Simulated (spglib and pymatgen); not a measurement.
Space group P-62m (No. 189); a = b = 6.6715 Å, c = 3.6631 Å, α = β = 90.00°, γ = 120.00°

```
atom  site  symmetry       x       y       z
----  ----  --------  ------  ------  ------
Hf      3g       m2m  0.4104  0.4104  0.5000
Fe      3f       m2m  0.0000  0.2513  0.0000
Ge      1b      -62m  0.0000  0.0000  0.5000
Ge      2c      -6..  0.3333  0.6667  0.0000
```

Q: List all atoms of the conventional cell.

A: 9 atoms, in fractional coordinates:

```json
[
 {"atom": "Hf", "x": "0.0000", "y": "0.5896", "z": "0.5000"},
 {"atom": "Hf", "x": "0.4104", "y": "0.4104", "z": "0.5000"},
 {"atom": "Hf", "x": "0.5896", "y": "0.0000", "z": "0.5000"},
 {"atom": "Fe", "x": "0.0000", "y": "0.2513", "z": "0.0000"},
 {"atom": "Fe", "x": "0.2513", "y": "0.0000", "z": "0.0000"},
 {"atom": "Fe", "x": "0.7487", "y": "0.7487", "z": "0.0000"},
 {"atom": "Ge", "x": "0.0000", "y": "0.0000", "z": "0.5000"},
 {"atom": "Ge", "x": "0.3333", "y": "0.6667", "z": "0.0000"},
 {"atom": "Ge", "x": "0.6667", "y": "0.3333", "z": "0.0000"}
]
```

The structure is the DFT-relaxed one (GGA, GGA+U or r2SCAN) of Materials Project entry mp-22191. By spglib and pymatgen, symprec 0.01 Å.
